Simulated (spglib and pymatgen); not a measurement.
## Ge₃N₄ in P31c

Space group P31c (No. 159); a = 8.2234 Å, b = 8.2234 Å, c = 5.9460 Å, α = 90.00°, β = 90.00°, γ = 120.00°

```
atom  site  symmetry       x       y       z
----  ----  --------  ------  ------  ------
Ge      6c         1  0.1676  0.2534  0.0237
Ge      6c         1  0.5114  0.0824  0.2269
N       6c         1  0.3199  0.3167  0.2702
N       6c         1  0.3884  0.0448  0.4992
N       2a       3..  0.0000  0.0000  0.0244
N       2b       3..  0.6667  0.3333  0.1655
```

Q: Decompose the zone-centre vibrations into irreducible representations and say which are IR or Raman active.

A: Point group 3m, 28 atoms in the primitive cell, 84 modes. Γ = 14A1 + 14A2 + 28E. Acoustic: A1 + E. IR active: 13A1 + 27E. Raman active: 13A1 + 27E. Silent: 14A2. (Labels as in phonopy's character tables, standard setting.)

The structure is the DFT-relaxed one (GGA, GGA+U or r2SCAN) of Materials Project entry mp-672289. By spglib and pymatgen, symprec 0.01 Å.
